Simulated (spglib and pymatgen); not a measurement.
**Ce5C2Cl9: one structure**

An unreduced description of a crystal follows.

```
CELL_PARAMETERS angstrom
     -9.61028    11.49052     3.25497
      8.32986   -12.82080     5.20661
      8.58900     0.21715    -2.49016
ATOMIC_POSITIONS crystal
  C  0.24154 0.16893 0.60676
  C  0.35314 0.15663 0.71826
  C  0.44854 0.88383 0.40186
  C  0.56014 0.87153 0.51336
  Ce 0.42534 0.77903 0.68656
  Ce 0.37634 0.26143 0.43356
  Ce 0.55694 0.37003 0.98856
  Ce 0.25224 0.88933 0.21546
  Ce 0.96694 0.86243 0.53176
  Ce 0.83474 0.17803 0.58836
  Ce 0.54944 0.15113 0.90466
  Ce 0.74214 0.85343 0.71776
  Ce 0.24474 0.67043 0.13156
  Ce 0.05954 0.18703 0.40236
  Cl 0.69794 0.83433 0.35566
  Cl 0.15334 0.80723 0.83836
  Cl 0.64834 0.23323 0.28176
  Cl 0.18114 0.77473 0.50206
  Cl 0.18804 0.04683 0.97456
  Cl 0.62054 0.26573 0.61806
  Cl 0.76354 0.13803 0.86146
  Cl 0.14824 0.53623 0.81506
  Cl 0.10374 0.20613 0.76446
  Cl 0.61364 0.99363 0.14556
  Cl 0.90084 0.02023 0.06006
  Cl 0.03814 0.90243 0.25866
  Cl 0.04474 0.41103 0.32926
  Cl 0.65344 0.50423 0.30506
  Cl 0.46694 0.61253 0.82616
  Cl 0.90084 0.52023 0.06006
  Cl 0.75694 0.62943 0.79086
  Cl 0.33474 0.42793 0.29396
```

Question: Reduce this cell to its standard setting and name the space group.

Answer: Triclinic, point group -1, Pearson symbol aP32; the primitive cell holds 32 atoms. Sites, in one of the equivalent choices of origin:

Space group P-1 (No. 2); a = 8.661 Å, b = 8.945 Å, c = 11.777 Å, α = 94.43°, β = 94.38°, γ = 114.69°

```csv
atom,site,symmetry,x,y,z
Ce,2i,1,0.8332,0.1496,0.0081
Ce,2i,1,0.3498,0.1222,0.3063
Ce,2i,1,0.1578,0.2522,0.7761
Ce,2i,1,0.2412,0.6392,0.2343
Ce,2i,1,0.1309,0.8269,0.5177
C,2i,1,0.1364,0.8423,0.3159
C,2i,1,0.1487,0.8547,0.1920
Cl,2i,1,0.3908,0.0161,0.7531
Cl,2i,1,0.4077,0.7077,0.0262
Cl,2i,1,0.2455,0.5838,0.4742
Cl,2i,1,0.1859,0.1874,0.0170
Cl,2i,1,0.2130,0.1872,0.5345
Cl,2i,1,0.4840,0.4764,0.2686
Cl,2i,1,0.0266,0.1539,0.2606
Cl,1c,-1,0.0000,0.5000,0.0000
Cl,1f,-1,0.5000,0.0000,0.5000
Cl,2i,1,0.1178,0.5565,0.7449
```

The structure is the DFT-relaxed one (GGA, GGA+U or r2SCAN) of Materials Project entry mp-657985. By spglib and pymatgen, symprec 0.01 Å.
